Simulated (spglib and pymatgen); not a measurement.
```cif
data_Ba4Cu8O16Y2
_chemical_formula_sum 'Ba4 Y2 Cu8 O16'
_space_group_name_H-M_alt 'Cmmm'
_space_group_IT_number 65
_space_group_name_Hall '-C 2 2'
_cell_length_a 3.89960
_cell_length_b 27.50378
_cell_length_c 3.88992
_cell_angle_alpha 90.000
_cell_angle_beta 90.000
_cell_angle_gamma 90.000
loop_
_atom_site_label
_atom_site_type_symbol
_atom_site_symmetry_multiplicity
_atom_site_Wyckoff_symbol
_atom_site_fract_x
_atom_site_fract_y
_atom_site_fract_z
_atom_site_occupancy
Ba1 Ba 4 j 0.50000 0.13573 0.50000 1
Y1 Y 2 c 0.00000 0.50000 0.50000 1
Cu1 Cu 4 i 0.00000 0.06155 0.00000 1
Cu2 Cu 4 i 0.00000 0.21265 0.00000 1
O1 O 4 i 0.00000 0.14541 0.00000 1
O2 O 4 i 0.00000 0.44791 0.00000 1
O3 O 4 j 0.50000 0.44772 0.50000 1
O4 O 4 i 0.00000 0.28152 0.00000 1
```

Problem. What layers does a cut along (110) meet, and what is the surface unit cell?

Solution. Surface mesh 3.890 Å × 13.889 Å, angle 90.0°, area 54.03 Å². The stacking repeats (up to a lateral shift) every 3.861 Å. Layers (atoms within 0.1 Å grouped), per mesh:

```tsv
layer	height (Å)	atoms	gap to next (Å)
1	0.02	O Cu	0.34
2	0.36	O	0.26
3	0.62	Cu	0.27
4	0.89	O	0.32
5	1.20	Ba	0.32
6	1.53	O	0.20
7	1.73	Y	0.20
8	1.93	O	0.32
9	2.25	Ba	0.32
10	2.57	O	0.27
11	2.84	Cu	0.26
12	3.10	O	0.34
13	3.44	Cu O	0.44
```

The structure is the DFT-relaxed one (GGA, GGA+U or r2SCAN) of Materials Project entry mp-6790. Analysis: spglib and pymatgen, 0.01 Å.
